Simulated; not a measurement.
# Converging zone-centre phonons against the mesh: ZrO₂ (Fm-3m, 3 atoms in the cell)

```
ZrO2
1.0
    0.00000     2.55773     2.55773
    2.55773     0.00000     2.55773
    2.55773     2.55773     0.00000
Zr O
1 2
Cartesian
  0.00000   0.00000   0.00000
  1.27886   1.27886   1.27886
  3.83659   3.83659   3.83659
```

Method: PBE (plane waves, PAW).

Base settings: basis.ecutwfc = 30.9 Ry; kpoints.mp_grid.grid = 8 8 8; hamiltonian.xc = pbe; hamiltonian.pseudopotentials = {kind: paw} (the program's default PAW files); scf.occupations.method = fermi_dirac; scf.occupations.width = 0.0007 Ry.

In this ladder: scf.occupations.method = fixed; scf.occupations.width = default; phonons.method = dfpt; phonons.dielectric = true; phonons.rigid_motions = translations.

Frequencies are those of the unrelaxed cell, without the LO-TO term of polar crystals.

Core times come from one kind of shared machine, to one figure; runs under 30 s give none.

The starting cell has typed, rounded lattice constants, without a prior relaxation at this level. Its lattice was rescaled by up to half a per cent.

Steps (kpoints.mp_grid.grid): 3 3 3; 4 4 4; 5 5 5; 6 6 6; 7 7 7; 9 9 9; 11 11 11; 13 13 13; 16 16 16; 20 20 20.

Problem. What is the coarsest kpoints.mp_grid.grid that holds the highest zone-centre frequency within 2 cm⁻¹ of the last step, with all finer ones?

Solution. 4 4 4; the step before is off by 5.1 cm⁻¹.

Problem. What is the coarsest kpoints.mp_grid.grid that holds the lowest optical frequency within 10 cm⁻¹ of the last step, with all finer ones?

Solution. 4 4 4; the step before is off by 13 cm⁻¹.

| kpoints.mp_grid.grid | highest zone-centre frequency (cm⁻¹) | lowest optical frequency (cm⁻¹) | core time / last (rough) |
|---|---|---|---|
| 3 3 3 | 543.8 | 207.3 | – |
| 4 4 4 | 548.9 | 219.0 | – |
| 5 5 5 | 548.9 | 219.8 | – |
| 6 6 6 | 548.9 | 219.8 | 0.09 |
| 7 7 7 | 548.9 | 219.8 | 0.10 |
| 9 9 9 | 548.9 | 219.9 | 0.1 |
| 11 11 11 | 548.9 | 219.9 | 0.10 |
| 13 13 13 | 548.9 | 219.8 | 0.3 |
| 16 16 16 | 548.9 | 219.8 | 0.4 |
| 20 20 20 | 548.9 | 219.8 | 1 |

Keys are those of the program.
